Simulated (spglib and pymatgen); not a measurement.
**Sm2InGe2: one structure**

A powder of Sm2InGe2 is tetragonal.

Simulated powder pattern, Cu Kα, λ = 1.54184 Å (kinematic, ideal powder, no thermal factors, no anomalous dispersion; the 18 strongest lines at most, above 1 %, up to 2θ = 90°):

```json
[
 {"2θ (°)": "26.59", "I/Imax (%)": "11"},
 {"2θ (°)": "26.84", "I/Imax (%)": "7.6"},
 {"2θ (°)": "31.79", "I/Imax (%)": "64"},
 {"2θ (°)": "33.82", "I/Imax (%)": "15"},
 {"2θ (°)": "34.02", "I/Imax (%)": "100"},
 {"2θ (°)": "37.95", "I/Imax (%)": "37"},
 {"2θ (°)": "42.42", "I/Imax (%)": "23"},
 {"2θ (°)": "43.52", "I/Imax (%)": "8.2"},
 {"2θ (°)": "50.17", "I/Imax (%)": "14"},
 {"2θ (°)": "54.89", "I/Imax (%)": "16"},
 {"2θ (°)": "55.31", "I/Imax (%)": "7.3"},
 {"2θ (°)": "56.36", "I/Imax (%)": "14"},
 {"2θ (°)": "58.21", "I/Imax (%)": "21"},
 {"2θ (°)": "67.37", "I/Imax (%)": "14"},
 {"2θ (°)": "67.74", "I/Imax (%)": "11"},
 {"2θ (°)": "70.94", "I/Imax (%)": "6.2"},
 {"2θ (°)": "72.22", "I/Imax (%)": "11"},
 {"2θ (°)": "84.91", "I/Imax (%)": "5.9"}
]
```

### Question
What lattice and cell parameters give these lines?

### Answer
Centring P, a = b = 7.4974 Å, c = 4.2621 Å, α = β = γ = 90.00°. Lines: 26.59° (210), 26.84° (111), 31.79° (201), 33.82° (220), 34.02° (211), 37.95° (310), 42.42° (002), 43.52° (320), 50.17° (410), 54.89° (411), 55.31° (222), 56.36° (331), 58.21° (312), 67.37° (511), 67.74° (412), 70.94° (203), 72.22° (213), 84.91° (621). The structure behind the pattern has space group P4/mbm (No. 127); the lines alone need not fix it.

Structure: Materials Project mp-21222, relaxed with DFT. By spglib and pymatgen, symprec 0.01 Å.
